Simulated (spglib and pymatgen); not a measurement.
## Ba3Y2WO9: a form to analyse

```cif
data_Ba12O36W4Y8
_chemical_formula_sum 'Ba12 Y8 W4 O36'
_space_group_name_H-M_alt 'Immm'
_space_group_IT_number 71
_space_group_name_Hall '-I 2 2'
_cell_length_a 6.04432
_cell_length_b 8.56139
_cell_length_c 18.13132
_cell_angle_alpha 90.000
_cell_angle_beta 90.000
_cell_angle_gamma 90.000
loop_
_space_group_symop_operation_xyz
  'x, y, z'
  '-x, -y, -z'
  '-x, -y, z'
  'x, y, -z'
  'x, -y, -z'
  '-x, y, z'
  '-x, y, -z'
  'x, -y, z'
  'x+1/2, y+1/2, z+1/2'
  '-x+1/2, -y+1/2, -z+1/2'
  '-x+1/2, -y+1/2, z+1/2'
  'x+1/2, y+1/2, -z+1/2'
  'x+1/2, -y+1/2, -z+1/2'
  '-x+1/2, y+1/2, z+1/2'
  '-x+1/2, y+1/2, -z+1/2'
  'x+1/2, -y+1/2, z+1/2'
loop_
_atom_site_label
_atom_site_type_symbol
_atom_site_symmetry_multiplicity
_atom_site_Wyckoff_symbol
_atom_site_fract_x
_atom_site_fract_y
_atom_site_fract_z
_atom_site_occupancy
Ba1 Ba 4 g 0.00000 0.23590 0.00000 1
Ba2 Ba 8 l 0.00000 0.25900 0.33840 1
Y1 Y 2 c 0.00000 0.00000 0.50000 1
Y2 Y 4 i 0.00000 0.00000 0.17170 1
Y3 Y 2 b 0.50000 0.00000 0.00000 1
W1 W 4 j 0.00000 0.50000 0.16530 1
O1 O 4 h 0.00000 0.24620 0.50000 1
O2 O 8 l 0.00000 0.27270 0.16970 1
O3 O 8 m 0.24920 0.00000 0.08940 1
O4 O 8 m 0.27010 0.00000 0.26050 1
O5 O 8 m 0.27440 0.00000 0.41050 1
```

### Question
With the formal charges Ba +2, Y +3, W +6, O -2, give the electrostatic site potentials and the Ewald energy per formula unit.

### Answer
Ewald energy -537.42 eV per Ba3Y2WO9 (-51853 kJ/mol). Potentials: Ba (4g) -18.92 V, Ba (8l) -17.89 V, Y (2c) -33.07 V, Y (4i) -32.74 V, Y (2b) -35.75 V, W (4j) -59.19 V, O (4h) 18.53 V, O (8l) 24.71 V, O (8m at 0.249, 0.000, 0.089) 18.15 V, O (8m at 0.270, 0.000, 0.260) 25.34 V, O (8m at 0.274, 0.000, 0.410) 24.74 V (zero of potential: the cell average). This is the point-charge term alone, without repulsion, polarisation or covalency.

Coordinates from mp-1228087 of the Materials Project (computed, not measured). By spglib and pymatgen, symprec 0.01 Å.
